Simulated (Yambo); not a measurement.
Data:

```
CELL_PARAMETERS angstrom
      4.20181     0.00000     0.00000
     -2.10090     3.63887     0.00000
      0.00000     0.00000     4.84761
ATOMIC_POSITIONS crystal
  H  0.66667 0.33333 0.91551
  Ga 0.66667 0.33333 0.55582
  Ge 0.00000 0.00000 0.43587
  Sr 0.33333 0.66667 0.99842
```

Workflow: norm-conserving PBE (stringent potentials; Quantum ESPRESSO, 124 Ry, no spin-orbit coupling), then G0W0 in Yambo (3×3×2 Γ-centred k mesh, bands 9 to 343 and a 15 Ry block in the screening, 343 bands in G with the Bruneval-Gonze terminator, plasmon pole fitted at 27.2 eV).

### Question
Give the PBE and G0W0 gaps between the band edges found on this mesh, and say where the edges lie.

### Answer
Edges: A → A. PBE: 0.51 eV; G0W0: 1.10 eV. Nearest settings tried, and what they do to the gap: 185 bands in G: -3 meV; 185 bands in W, 185 bands in G: +43 meV; 9 Ry block (237 vectors against 479): -6 meV. Not varied: mesh. So the settings aren't converged at that level. The k mesh is coarse. Spin-orbit splittings are left out.

Geometry relaxed with PBEsol.
